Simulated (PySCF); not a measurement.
Gas-phase reaction: 2 CCl + 3 Cl2 ⇌ 2 CCl4

Method: PySCF energies plus ideal-gas RRHO corrections (1 bar). The comparison is the NASA 1993 polynomial table, which mixes measured and estimated data. After a fit of one offset per element over all species, the range-separated, M06-2X, PBE0/def2-QZVP and CCSD(T)/def2-TZVPP enthalpies, where run, lie to one side of the table for CCl (-67 kJ/mol): a fault of the table's entry, another state or a shared error of the levels is possible; this was not checked at source. † marks an energy on the PBE0/def2-TZVP geometry and frequencies; other levels use their own. MP2 freezes the core. 6-31G* has spherical d functions here. Open shells (unrestricted): CCl (multiplicity 2, electronic degeneracy 4); the rest are closed-shell singlets. Spin-orbit splitting is ignored; it lowers the true energy and changes the entropy of CCl. B3LYP is the form with VWN-RPA correlation. For this reaction the table lies outside the span of B3LYP, CCSD(T), M06-2X, MP2, PBE0, r2SCAN, ωB97M-V, ωB97X-V in their largest bases here; which side is off was not settled. MP2 isn't extrapolated to the basis-set limit; its ΔH°(298 K) is -1202.5 kJ in def2-SVP and -1163.0 kJ in def2-TZVPP. The harmonic model lacks anharmonicity and excited electronic states, which grow with temperature; levels with a mode under 35 cm⁻¹ are left out. The table's entry may be an old estimate for CCl (not checked at source).

```json
[
 {"level": "table", "ΔH°(298 K), kJ": "-1195.8", "minus table": "-", "ΔG°(800 K), kJ": "-800.4"},
 {"level": "B3LYP/6-31G*", "ΔH°(298 K), kJ": "-1029.3", "minus table": "166.5", "ΔG°(800 K), kJ": "-632.4"},
 {"level": "HF/def2-TZVP†", "ΔH°(298 K), kJ": "-810.2", "minus table": "385.6", "ΔG°(800 K), kJ": "-414.6"},
 {"level": "M06-2X/def2-TZVP†", "ΔH°(298 K), kJ": "-1060.5", "minus table": "135.3", "ΔG°(800 K), kJ": "-665.0"},
 {"level": "MP2/def2-SVP†", "ΔH°(298 K), kJ": "-1202.5", "minus table": "-6.7", "ΔG°(800 K), kJ": "-807.0"},
 {"level": "MP2/def2-TZVPP†", "ΔH°(298 K), kJ": "-1163.0", "minus table": "32.8", "ΔG°(800 K), kJ": "-767.5"},
 {"level": "PBE/def2-SVP", "ΔH°(298 K), kJ": "-1123.3", "minus table": "72.5", "ΔG°(800 K), kJ": "-728.7"},
 {"level": "PBE/def2-TZVP†", "ΔH°(298 K), kJ": "-1037.2", "minus table": "158.6", "ΔG°(800 K), kJ": "-641.7"},
 {"level": "PBE0/def2-TZVP", "ΔH°(298 K), kJ": "-1057.0", "minus table": "138.8", "ΔG°(800 K), kJ": "-661.5"},
 {"level": "ωB97M-V/def2-TZVP†", "ΔH°(298 K), kJ": "-1060.7", "minus table": "135.1", "ΔG°(800 K), kJ": "-665.1"}
]
```
